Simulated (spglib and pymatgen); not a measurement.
A powder of HfPd$_{2}$ is tetragonal.

Simulated powder pattern, Co Kα, λ = 1.79026 Å (kinematic, ideal powder, no thermal factors, no anomalous dispersion; the 18 strongest lines at most, above 1 %, up to 2θ = 90°):

```csv
2θ (°),I/Imax (%)
23.71,6.0
32.84,6.3
43.73,65
47.83,100
50.34,4.0
63.56,22
68.85,1.8
70.50,2.6
73.41,1.9
76.10,6.4
83.30,42
```

Assign Miller indices and find the cell.

Centring I, a = b = 3.399 Å, c = 8.714 Å, α = β = γ = 90.00°. Lines: 23.71° (002), 32.84° (101), 43.73° (110), 47.83° (103), 50.34° (112), 63.56° (200), 68.85° (202), 70.50° (105), 73.41° (211), 76.10° (006), 83.30° (213). The structure behind the pattern has space group I4/mmm (No. 139); the lines alone need not fix it.

Structure: Materials Project mp-1207004, relaxed with DFT. By spglib and pymatgen, symprec 0.01 Å.
